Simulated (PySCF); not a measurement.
The scaffold CF3-X carries different groups X. All species are isolated molecules in the gas phase. Strings in code marks are SMILES.

The vertical ionisation energy (Delta-SCF) from two functionals at the same geometries (B3LYP-D3(BJ)/def2-TZVP), both in PySCF: PBE-D3(BJ)/def2-TZVP and ωB97X-D3(BJ)/def2-TZVP. Delta-SCF ions had no search for a lower state. 

```tsv
species	PBE-D3(BJ)/def2-TZVP (eV)
X = H (`FC(F)F`)	13.68
X = methyl	12.86
X = chloro (`ClC(F)(F)F`)	12.51
X = bromo	11.62
X = iodo	10.51
X = hydroxy (`FC(F)(F)O`)	12.92
X = germyl (`F[C](F)(F)[GeH3]`)	11.25
X = selanyl (`[SeH]C(F)(F)F`)	10.00
```

Problem. What does ωB97X-D3(BJ)/def2-TZVP give for each?

Solution. 
- X = H (`FC(F)F`): 14.63
- X = methyl: 13.76
- X = chloro (`ClC(F)(F)F`): 13.08
- X = bromo: 12.00
- X = iodo: 10.82
- X = hydroxy (`FC(F)(F)O`): 13.78
- X = germyl (`F[C](F)(F)[GeH3]`): 11.90
- X = selanyl (`[SeH]C(F)(F)F`): 10.31
Over these rows, drawn at random from the members with no instability flagged (it was tested for open shells, ions and some series alone), PBE minus ωB97X-D3(BJ): mean -0.62 eV, from -0.95 eV to -0.31 eV.
